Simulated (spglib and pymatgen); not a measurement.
```cif
data_C4Co2Y2
_chemical_formula_sum 'Y2 Co2 C4'
_space_group_name_H-M_alt 'Amm2'
_space_group_IT_number 38
_space_group_name_Hall 'A 2 -2'
_cell_length_a 3.57476
_cell_length_b 4.47770
_cell_length_c 5.96391
_cell_angle_alpha 90.000
_cell_angle_beta 90.000
_cell_angle_gamma 90.000
loop_
_atom_site_label
_atom_site_type_symbol
_atom_site_symmetry_multiplicity
_atom_site_Wyckoff_symbol
_atom_site_fract_x
_atom_site_fract_y
_atom_site_fract_z
_atom_site_occupancy
Y1 Y 2 a 0.00000 0.00000 0.99770 1
Co1 Co 2 b 0.50000 0.50000 0.11349 1
C1 C 4 e 0.50000 0.15375 0.30440 1
```

Do the factor-group analysis of the Γ-point phonons.

Point group mm2, 4 atoms in the primitive cell, 12 modes. Γ = 4A1 + A2 + 3B1 + 4B2. Acoustic: A1 + B1 + B2. IR active: 3A1 + 2B1 + 3B2. Raman active: 3A1 + A2 + 2B1 + 3B2. Silent: none. (Labels as in phonopy's character tables, standard setting.)

Coordinates from mp-4248 of the Materials Project (computed, not measured). (spglib and pymatgen; tolerance 0.01 Å.)
